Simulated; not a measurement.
DFT, PBE, plane waves, the program's default PAW files: Na3ScBr6 (from the phase in space group 163, mp-29417) (Na6Sc2Br12), 20 atoms. Basis and mesh were picked for this test and aren't claimed converged.

```json
{
  "cell": "7.24, 7.24, 13.14 Å; 90, 90, 120°",
  "task": "single point",
  "k mesh": "4×4×2",
  "hamiltonian.xc": "pbe",
  "kind_of_files": "paw",
  "scf.occupations.method": "fermi_dirac",
  "scf.occupations.width": "0.05 eV",
  "output.forces": "true",
  "binding of workers (--pin)": "off",
  "k-point pools (--kpoint-pools)": "1",
  "memory maximum (--max-ram)": "8GiB",
  "accuracy": "medium (default)",
  "basis.precision": "auto (default)",
  "basis.xc_grid": "2 (default)",
  "scf.eigensolver.kind": "auto (default)",
  "scf.mixing.algorithm": "auto (default)",
  "scf.mixing.preconditioner": "auto (default)",
  "scf.convergence.dr2_threshold": "5.96285e-07 (default)",
  "scf.lower_state_search": "light (default)",
  "k-points after symmetry": "8",
  "bands_at_the_start": "100",
  "electrons": "160",
  "plane waves at Γ": "11599",
  "cutoff (eV)": "420",
  "FFT grid": "50×50×90",
  "symmetry_operations": "12"
}
```

One run each. The counts of a restarted run leave out the earlier run.

All on 4 threads. Base settings, kept where nothing else is said: earlier_run = none (default) (scf.initial_density.chi_scale, scf.initial_density.normalization, checkpoint.read, checkpoint.density_extrapolation, kpoints.initial_grid not set). The settings tried:
- checkpoint.read = first.ck, earlier_run = first_atom_moved_ang=0 orbitals_saved=false hamiltonian.xc=lda
- checkpoint.read = first.ck, earlier_run = first_atom_moved_ang=0.1 orbitals_saved=false
- checkpoint.read = first.ck, earlier_run = first_atom_moved_ang=0 orbitals_saved=false scf.convergence.dr2_threshold=0.001
- checkpoint.read = first.ck, earlier_run = first_atom_moved_ang=0.03 orbitals_saved=false
- the base settings
- scf.initial_density.chi_scale = 0, scf.initial_density.normalization = cell
- scf.initial_density.chi_scale = 0.1
- checkpoint.read = first.ck, earlier_run = first_atom_moved_ang=0.1 orbitals_saved=false, checkpoint.density_extrapolation = follow_atoms
- checkpoint.read = first.ck, earlier_run = first_atom_moved_ang=0.03 orbitals_saved=true, checkpoint.density_extrapolation = none
- checkpoint.read = first.ck, earlier_run = first_atom_moved_ang=0 orbitals_saved=false kpoints.mp_grid.grid=2×2×1
- checkpoint.read = first.ck, earlier_run = first_atom_moved_ang=0.3 orbitals_saved=false
- kpoints.initial_grid = auto
- checkpoint.read = first.ck, earlier_run = first_atom_moved_ang=0 orbitals_saved=true scf.convergence.dr2_threshold=0.001
- checkpoint.read = first.ck, earlier_run = first_atom_moved_ang=0.1 orbitals_saved=false, checkpoint.density_extrapolation = none

Problem. Which settings need the fewest SCF iterations (all cycles of the run, searches included), which the most, and do any fail to converge?

Solution. Fewest SCF iterations (all cycles of the run, searches included), with those close behind: checkpoint.read = first.ck, earlier_run = first_atom_moved_ang=0 orbitals_saved=true scf.convergence.dr2_threshold=0.001 (2); checkpoint.read = first.ck, earlier_run = first_atom_moved_ang=0 orbitals_saved=false scf.convergence.dr2_threshold=0.001 (3); checkpoint.read = first.ck, earlier_run = first_atom_moved_ang=0.03 orbitals_saved=false (5); checkpoint.read = first.ck, earlier_run = first_atom_moved_ang=0 orbitals_saved=false kpoints.mp_grid.grid=2×2×1 (5). Most among those that reach the base run's result: kpoints.initial_grid = auto (10); scf.initial_density.chi_scale = 0, scf.initial_density.normalization = cell (9); scf.initial_density.chi_scale = 0.1 (9); checkpoint.read = first.ck, earlier_run = first_atom_moved_ang=0.1 orbitals_saved=false, checkpoint.density_extrapolation = none (8); checkpoint.read = first.ck, earlier_run = first_atom_moved_ang=0 orbitals_saved=false hamiltonian.xc=lda (7); checkpoint.read = first.ck, earlier_run = first_atom_moved_ang=0.03 orbitals_saved=true, checkpoint.density_extrapolation = none (7); checkpoint.read = first.ck, earlier_run = first_atom_moved_ang=0.3 orbitals_saved=false (7). All converged.

```
setting                                                                                                                                   SCF iterations (all cycles of the run, searches included)  applications of H to a band        end
----------------------------------------------------------------------------------------------------------------------------------------  ---------------------------------------------------------  ---------------------------  ---------
checkpoint.read = first.ck, earlier_run = first_atom_moved_ang=0 orbitals_saved=true scf.convergence.dr2_threshold=0.001                                                                          2                         3548  converged
checkpoint.read = first.ck, earlier_run = first_atom_moved_ang=0 orbitals_saved=false scf.convergence.dr2_threshold=0.001                                                                         3                        11680  converged
checkpoint.read = first.ck, earlier_run = first_atom_moved_ang=0.03 orbitals_saved=false                                                                                                          5                        12204  converged
checkpoint.read = first.ck, earlier_run = first_atom_moved_ang=0 orbitals_saved=false kpoints.mp_grid.grid=2×2×1                                                                                  5                        12073  converged
the base settings                                                                                                                                                                                 6                        11510  converged
checkpoint.read = first.ck, earlier_run = first_atom_moved_ang=0.1 orbitals_saved=false                                                                                                           6                        13205  converged
checkpoint.read = first.ck, earlier_run = first_atom_moved_ang=0.1 orbitals_saved=false, checkpoint.density_extrapolation = follow_atoms                                                          6                        13205  converged
checkpoint.read = first.ck, earlier_run = first_atom_moved_ang=0.3 orbitals_saved=false                                                                                                           7                        13700  converged
checkpoint.read = first.ck, earlier_run = first_atom_moved_ang=0.03 orbitals_saved=true, checkpoint.density_extrapolation = none                                                                  7                        12843  converged
checkpoint.read = first.ck, earlier_run = first_atom_moved_ang=0 orbitals_saved=false hamiltonian.xc=lda                                                                                          7                        13329  converged
checkpoint.read = first.ck, earlier_run = first_atom_moved_ang=0.1 orbitals_saved=false, checkpoint.density_extrapolation = none                                                                  8                        16096  converged
scf.initial_density.chi_scale = 0.1                                                                                                                                                               9                        16265  converged
scf.initial_density.chi_scale = 0, scf.initial_density.normalization = cell                                                                                                                       9                        15219  converged
kpoints.initial_grid = auto                                                                                                                                                                      10                        14318  converged
```

Keys are those of the program.
